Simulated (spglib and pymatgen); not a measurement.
```
CELL_PARAMETERS angstrom
      3.11414     0.00000     0.00000
     -1.55707     2.69692     0.00000
      0.00000     0.00000     6.76783
ATOMIC_POSITIONS crystal
  Hf 0.00000 0.00000 0.00000
  Ta 0.00000 0.00000 0.50000
  B  0.33333 0.66667 0.74444
  B  0.66667 0.33333 0.25556
  B  0.66667 0.33333 0.74444
  B  0.33333 0.66667 0.25556
```

Task: Write the same structure as an XYZ file.

Result: 
```xyz
6
Lattice="3.1141 0.0000 0.0000 -1.5571 2.6969 0.0000 0.0000 0.0000 6.7678" Properties=species:S:1:pos:R:3 pbc="T T T"
Hf     0.0000     0.0000     0.0000
Ta     0.0000     0.0000     3.3839
B      0.0000     1.7979     5.0382
B      1.5571     0.8990     1.7296
B      1.5571     0.8990     5.0382
B      0.0000     1.7979     1.7296
```

The structure is the DFT-relaxed one (GGA, GGA+U or r2SCAN) of Materials Project entry mp-1224283. Analysis: spglib and pymatgen, 0.01 Å.
